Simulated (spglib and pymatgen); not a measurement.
```yaml
crystal:
  lattice:
    - [-2.14396, 2.14396, 6.09408]
    - [2.14396, -2.14396, 6.09408]
    - [2.14396, 2.14396, -6.09408]
  atoms:
    - { symbol: Ba, position: [0.00000, 0.00000, 0.00000] }
    - { symbol: Mn, position: [0.75000, 0.25000, 0.50000] }
    - { symbol: Mn, position: [0.25000, 0.75000, 0.50000] }
    - { symbol: Ge, position: [0.64806, 0.64806, 0.00000] }
    - { symbol: Ge, position: [0.35194, 0.35194, 0.00000] }
```

**Question.** Compute the reciprocal basis b1, b2, b3 (a_i·b_j = 2π δ_ij).

**Answer.** rows in 1/Å:
```
0.0000  1.4653  0.5155
1.4653  0.0000  0.5155
1.4653  1.4653  0.0000
```

Zone volume 2.214 Å⁻³.

**Question.** How many irreducible k-points remain of a Γ-centred 7×7×7 mesh, with time reversal?

**Answer.** 40 of 343.

**Question.** Give a standard band path and its points in this reciprocal basis.

**Answer.** This is not unique; one that fits is the path of Hinuma et al. (seekpath, lattice type tI2): Γ–X, X–P, P–N, N–Γ, Γ–M, M–S, S_0–Γ, X–R, G–M.

```tsv
point	k1	k2	k3
Γ	0.0000	0.0000	0.0000
X	0.0000	0.0000	0.5000
P	0.2500	0.2500	0.2500
N	0.0000	0.5000	0.0000
M	0.5000	0.5000	-0.5000
S	0.2809	0.7191	-0.2809
S_0	-0.2809	0.2809	0.2809
R	-0.0619	0.0619	0.5000
G	0.5000	0.5000	-0.0619
```

Coordinates from mp-22412 of the Materials Project (computed, not measured). Worked out with spglib and pymatgen to 0.01 Å.
